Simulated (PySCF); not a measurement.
A structure optimised at B3LYP-D3(BJ)/def2-TZVP, used in a PySCF frequency run:

```xyz
6

Si    -1.0774    -0.0670     0.0000
Si     1.0774     0.0670     0.0000
H     -1.8219     0.2774     1.2299
H     -1.8219     0.2774    -1.2299
H      1.8219    -0.2774    -1.2299
H      1.8219    -0.2774     1.2299
```
Charge 0, spin multiplicity 1.

Task: Write its SMILES, formula and point group.

Result: [SiH2]=[SiH2], H₄Si₂, C2h

Task: What are its rotational constants (standard atomic weights)?

Result: 76.469, 6.3855, 5.9644 GHz
